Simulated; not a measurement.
Consider interstitial Li in Mg2B2O5 (P-1), charge state +1. These are PBE, PAW (plane waves to 420 eV) values and carry that method's errors.

108-site cell at the relaxed PBE lattice, the Γ point alone, smearing 0.01 eV, spin-restricted, no finite-size correction. Energies are static. The charge state is imposed; whether it is stable for some Fermi level was not computed. Sites that were not tried may lie lower.

Image 1 of the converged band (a direct jump of one Li atom), 0.033 eV above the start, with the true forces in eV/Å:

```xyz
109
Lattice="9.490 0.023 -0.043 -0.431 12.422 -0.043 -0.074 -2.328 9.017" Properties=species:S:1:pos:R:3:forces:R:3 pbc="T T T"
Mg     0.622    -0.658     7.711   -0.0026   -0.0104    0.0050
Mg     0.409     5.534     7.695   -0.0023    0.0028    0.0011
Mg     3.841    -0.474     7.495   -0.0341    0.0124   -0.0048
Mg     3.575     5.523     7.684   -0.0011    0.0017    0.0023
Mg     6.959    -0.672     7.677   -0.0083   -0.0051   -0.0011
Mg     6.741     5.546     7.661   -0.0022    0.0016   -0.0002
Mg     2.251     4.596     1.247    0.0005    0.0008    0.0006
Mg     1.952    10.654     1.351   -0.0006    0.0159   -0.0227
Mg     5.415     4.591     1.238   -0.0020    0.0028   -0.0033
Mg     5.231    10.727     1.245    0.0078   -0.0163    0.0120
Mg     8.576     4.590     1.223   -0.0010   -0.0005    0.0013
Mg     8.352    10.792     1.205   -0.0004   -0.0026   -0.0069
Mg     2.196     0.956     5.374   -0.0009    0.0011   -0.0066
Mg     1.965     7.113     5.382   -0.0013    0.0030   -0.0009
Mg     5.410     0.959     5.344   -0.0013    0.0003   -0.0013
Mg     5.157     7.109     5.363   -0.0001    0.0008    0.0023
Mg     8.540     0.934     5.372   -0.0023   -0.0017    0.0010
Mg     8.304     7.129     5.369    0.0023   -0.0033    0.0001
Mg     0.668     3.006     3.565   -0.0007    0.0013   -0.0017
Mg     0.430     9.167     3.575    0.0041    0.0017   -0.0012
Mg     3.855     3.008     3.548   -0.0042    0.0006    0.0008
Mg     3.619     9.168     3.549   -0.0033    0.0029    0.0014
Mg     7.024     3.006     3.514   -0.0008   -0.0003    0.0011
Mg     6.787     9.191     3.525    0.0030   -0.0050    0.0068
B      2.449     1.681     1.273    0.0032   -0.0098    0.0008
B      2.234     7.834     1.269    0.0024    0.0013   -0.0013
B      5.575     1.618     1.253    0.0044   -0.0181    0.0009
B      5.398     7.863     1.242   -0.0023   -0.0058   -0.0006
B      8.776     1.660     1.252   -0.0104    0.0070   -0.0055
B      8.562     7.883     1.228   -0.0040   -0.0056   -0.0018
B      0.435     2.241     7.691   -0.0033    0.0001    0.0005
B      0.226     8.468     7.683   -0.0115   -0.0003   -0.0047
B      3.595     2.305     7.654    0.0004    0.0021   -0.0019
B      3.365     8.429     7.655    0.0053    0.0043   -0.0128
B      6.750     2.247     7.659   -0.0033   -0.0041    0.0005
B      6.534     8.474     7.638   -0.0045    0.0022   -0.0008
B      2.397     3.938     5.990   -0.0029   -0.0006   -0.0063
B      2.212    10.137     5.981   -0.0112   -0.0032   -0.0028
B      5.592     3.920     5.974   -0.0016   -0.0004   -0.0046
B      5.361    10.139     5.959    0.0017    0.0013    0.0104
B      8.740     3.927     5.978   -0.0034    0.0002   -0.0043
B      8.539    10.145     5.957    0.0012   -0.0047    0.0061
B      0.461    -0.023     2.970   -0.0090    0.0073   -0.0033
B      0.242     6.195     2.950    0.0025   -0.0027    0.0005
B      3.623    -0.028     2.968    0.0086   -0.0004    0.0104
B      3.426     6.185     2.936   -0.0064    0.0029    0.0011
B      6.786    -0.019     2.938   -0.0047    0.0070    0.0103
B      6.582     6.204     2.912    0.0007   -0.0060    0.0002
O      0.655     4.903     2.837   -0.0019    0.0013    0.0013
O      0.431    11.096     2.832    0.0081   -0.0013   -0.0036
O      3.837     4.892     2.820   -0.0049   -0.0003   -0.0048
O      3.542    11.088     2.812    0.0050   -0.0014   -0.0004
O      6.983     4.908     2.801    0.0000   -0.0016    0.0046
O      6.745    11.104     2.794    0.0002   -0.0042   -0.0044
O      2.303    -0.969     6.118   -0.0036    0.0024   -0.0049
O      1.987     5.228     6.099   -0.0034    0.0025   -0.0031
O      5.396    -0.975     6.100   -0.0070    0.0011   -0.0016
O      5.177     5.210     6.092   -0.0015    0.0008    0.0005
O      8.578    -0.976     6.102   -0.0082    0.0009   -0.0013
O      8.335     5.222     6.088   -0.0016   -0.0043   -0.0012
O      0.660     0.855     3.998   -0.0028   -0.0029    0.0002
O      0.411     7.057     4.001    0.0002    0.0011   -0.0080
O      3.823     0.863     3.978   -0.0060   -0.0040   -0.0048
O      3.587     7.050     3.985    0.0004   -0.0011   -0.0019
O      6.991     0.866     3.959   -0.0006   -0.0071   -0.0031
O      6.754     7.070     3.958    0.0002    0.0016    0.0012
O      2.240     3.067     4.944   -0.0016    0.0038    0.0029
O      2.009     9.255     4.964    0.0063    0.0034    0.0077
O      5.425     3.063     4.917    0.0015    0.0040   -0.0013
O      5.164     9.263     4.931   -0.0025    0.0021   -0.0050
O      8.565     3.059     4.933    0.0009    0.0006    0.0045
O      8.333     9.267     4.929   -0.0001    0.0013   -0.0058
O      2.906     0.409     1.782    0.0067    0.0139   -0.0032
O      2.722     6.593     1.753   -0.0034    0.0064   -0.0016
O      6.030     0.376     1.779   -0.0076   -0.0004    0.0000
O      5.866     6.617     1.738   -0.0024   -0.0013   -0.0023
O      9.225     0.405     1.762   -0.0002   -0.0068    0.0027
O      9.023     6.633     1.732   -0.0029    0.0012   -0.0019
O     -0.031     3.489     7.191    0.0021   -0.0047    0.0015
O     -0.201     9.726     7.159    0.0020   -0.0007   -0.0003
O      3.098     3.539     7.180   -0.0035    0.0039    0.0048
O      2.931     9.706     7.164   -0.0022    0.0025    0.0184
O      6.294     3.497     7.151   -0.0056   -0.0014   -0.0007
O      6.087     9.733     7.126   -0.0055   -0.0049    0.0012
O      0.696     4.469     0.007   -0.0003   -0.0002    0.0009
O      0.498    10.739     0.003   -0.0216   -0.0211    0.0029
O      3.860     4.486    -0.036   -0.0028    0.0000   -0.0015
O      3.604    10.750     0.000    0.0102    0.0028    0.0063
O      7.009     4.480    -0.025   -0.0023    0.0001    0.0006
O      6.795    10.730    -0.044   -0.0045   -0.0022    0.0026
O      2.266    -0.651     8.931    0.0136   -0.0127   -0.0119
O      1.972     5.631     8.957   -0.0002    0.0030   -0.0009
O      5.207    -0.742     8.936   -0.0187   -0.0255    0.0029
O      5.132     5.639     8.927   -0.0022   -0.0028    0.0019
O      8.504    -0.597     8.933    0.0004    0.0009    0.0057
O      8.298     5.642     8.912   -0.0018   -0.0055    0.0008
O      2.257     2.714     2.126   -0.0082   -0.0054   -0.0013
O      2.028     8.842     2.187   -0.0022    0.0133   -0.0078
O      5.446     2.693     2.086   -0.0043    0.0053   -0.0017
O      5.199     8.893     2.135    0.0019    0.0003    0.0038
O      8.608     2.709     2.122   -0.0018   -0.0008   -0.0020
O      8.374     8.923     2.110   -0.0014    0.0036    0.0046
O      0.636     1.204     6.806    0.0034   -0.0056   -0.0001
O      0.390     7.417     6.815   -0.0003   -0.0008   -0.0057
O      3.809     1.316     6.717    0.0002    0.0018   -0.0056
O      3.557     7.396     6.804   -0.0108    0.0037    0.0052
O      6.936     1.202     6.780   -0.0036   -0.0002   -0.0021
O      6.708     7.429     6.765   -0.0011    0.0002    0.0013
Li     3.625     0.144     0.070    0.2039    0.0630    0.0391
```
